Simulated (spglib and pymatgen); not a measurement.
This cell was written in a non-standard basis with a shifted origin.

```yaml
crystal:
  lattice:
    - [-6.15173, -15.58065, 10.65937]
    - [-2.53381, 12.71874, -11.87170]
    - [3.31312, -9.14541, -2.14696]
  atoms:
    - { symbol: I, position: [0.62774, 0.40301, 0.29831] }
    - { symbol: I, position: [0.12774, 0.82251, 0.71781] }
    - { symbol: I, position: [0.96423, 0.87016, 0.22554] }
    - { symbol: I, position: [0.62513, 0.68924, 0.29058] }
    - { symbol: I, position: [0.46423, 0.02834, 0.79058] }
    - { symbol: I, position: [0.66295, 0.46424, 0.82433] }
    - { symbol: I, position: [0.62513, 0.68924, 0.88372] }
    - { symbol: I, position: [0.42641, 0.72770, 0.32433] }
    - { symbol: I, position: [0.92641, 0.09516, 0.69179] }
    - { symbol: I, position: [0.12513, 0.53106, 0.13240] }
    - { symbol: I, position: [0.46162, 0.73689, 0.79831] }
    - { symbol: I, position: [0.35733, 0.34913, 0.51484] }
    - { symbol: I, position: [0.96162, 0.15639, 0.21781] }
    - { symbol: I, position: [0.16295, 0.83170, 0.19179] }
    - { symbol: I, position: [0.23203, 0.21027, 0.00128] }
    - { symbol: I, position: [0.73203, 0.22383, 0.01484] }
    - { symbol: I, position: [0.12513, 0.53106, 0.72554] }
    - { symbol: I, position: [0.46423, 0.02834, 0.38372] }
    - { symbol: I, position: [0.96423, 0.87016, 0.63240] }
    - { symbol: I, position: [0.85733, 0.33557, 0.50128] }
    - { symbol: K, position: [0.24098, 0.39924, 0.92799] }
    - { symbol: K, position: [0.34838, 0.16016, 0.58813] }
    - { symbol: K, position: [0.74098, 0.05276, 0.08813] }
    - { symbol: K, position: [0.74098, 0.05276, 0.58151] }
    - { symbol: K, position: [0.34838, 0.16016, 0.08151] }
    - { symbol: K, position: [0.24098, 0.39924, 0.43461] }
    - { symbol: K, position: [0.84838, 0.50664, 0.42799] }
    - { symbol: K, position: [0.84838, 0.50664, 0.93461] }
    - { symbol: La, position: [0.87604, 0.85458, 0.00158] }
    - { symbol: La, position: [0.21332, 0.69186, 0.50158] }
    - { symbol: La, position: [0.71332, 0.70482, 0.51454] }
    - { symbol: La, position: [0.37604, 0.86754, 0.01454] }
```

### Question
What is the symmetry of this crystal? Give space group, standard cell and sites.

### Answer
Orthorhombic, point group mmm, Pearson symbol oP32; the primitive cell holds 32 atoms. Sites, in one of the equivalent choices of origin:

Space group Pnma (No. 62); a = 14.488 Å, b = 9.961 Å, c = 9.225 Å, α = 90.00°, β = 90.00°, γ = 90.00°

| atom | site | symmetry | x | y | z |
|---|---|---|---|---|---|
| K | 8d | 1 | 0.1732 | 0.0033 | 0.9463 |
| La | 4c | .m. | 0.0065 | 0.2500 | 0.4186 |
| I | 4c | .m. | 0.1837 | 0.2500 | 0.6317 |
| I | 8d | 1 | 0.0791 | 0.5466 | 0.3304 |
| I | 4c | .m. | 0.0068 | 0.2500 | 0.0627 |
| I | 4c | .m. | 0.2903 | 0.2500 | 0.1669 |

Coordinates from mp-1212017 of the Materials Project (computed, not measured). (spglib and pymatgen; tolerance 0.01 Å.)
